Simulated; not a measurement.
Computed r_e less measured (Å) for six diatomics. Constants are fits to seven points; singlets stay restricted, spin–orbit terms are absent, and elements to Kr are non-relativistic. Beyond Kr cores are replaced by def2 potentials. Molecules enter only in the measured spin, and nearly tied states (pairs from groups 13 to 15) stay out.

| molecule | measured | B97M-V/def2-TZVPP | CCSD(T)/def2-QZVPP | wB97X-V/def2-TZVPP | r2SCAN/def2-TZVPP | SVWN5/def2-TZVPP |
|---|---|---|---|---|---|---|
| OH (2S+1 = 2) | 0.970 | -0.001 | 0.000 | 0.003 | 0.003 | 0.016 |
| ClO (2S+1 = 2) | 1.570 | 0.003 | 0.004 | -0.008 | 0.005 | -0.015 |
| H2 (2S+1 = 1) | 0.741 | -0.006 | 0.001 | 0.003 | 0.001 | 0.025 |
| AlH (2S+1 = 1) | 1.648 | 0.013 | 0.002 | 0.008 | 0.013 | 0.031 |
| AlS (2S+1 = 2) | 2.029 | -0.001 | 0.009 | -0.004 | 0.002 | 0.001 |
| MgCl (2S+1 = 2) | 2.199 | 0.010 | 0.002 | 0.010 | 0.013 | 0.000 |
| mean absolute |  | 0.006 | 0.003 | 0.006 | 0.006 | 0.015 |
| median absolute |  | 0.005 | 0.002 | 0.006 | 0.004 | 0.015 |

Measured values: Huber and Herzberg (1979), NIST Chemistry WebBook; NIST CCCBDB.

Selection: by lot, needing a clean fit and a measured entry. Entries on which sources clash, or which looked faulty, were struck by hand, and large misses stay in. T1 is under 0.05 in all.

Computed with the unnamed code. Each number belongs to the level named with it.
